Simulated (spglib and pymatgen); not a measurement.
**Ba₂PrSbO₆: one structure**

A powder of Ba2PrSbO6 is trigonal.

Simulated powder pattern, Fe Kα, λ = 1.93735 Å (kinematic, ideal powder, no thermal factors, no anomalous dispersion; the 18 strongest lines at most, above 1 %, up to 2θ = 90°):

| 2θ (°) | I/Imax (%) |
|---|---|
| 25.74 | 1.1 |
| 36.61 | 100 |
| 36.84 | 100 |
| 43.33 | 1.1 |
| 45.29 | 1.8 |
| 52.91 | 55 |
| 65.91 | 21 |
| 66.06 | 40 |
| 66.51 | 19 |
| 77.83 | 17 |
| 78.38 | 17 |
| 89.36 | 19 |
| 89.77 | 20 |

### Question
Assign Miller indices and find the cell.

### Answer
Centring R, a = b = 6.168 Å, c = 14.975 Å, α = β = 90.00°, γ = 120.00°. Lines: 25.74° (0 1 -1 2), 36.61° (1 1 -2 0), 36.84° (1 0 -1 4), 43.33° (2 -1 -1 3)+(1 1 -2 3), 45.29° (2 0 -2 2), 52.91° (0 2 -2 4), 65.91° (3 0 -3 0), 66.06° (2 1 -3 4)+(3 -1 -2 4), 66.51° (0 1 -1 8), 77.83° (2 2 -4 0), 78.38° (2 0 -2 8), 89.36° (1 3 -4 4)+(4 -3 -1 4), 89.77° (3 -2 -1 8)+(1 2 -3 8). The structure behind the pattern has space group R-3, hexagonal axes (No. 148); the lines alone need not fix it.

Coordinates from mp-6692 of the Materials Project (computed, not measured). (spglib and pymatgen; tolerance 0.01 Å.)
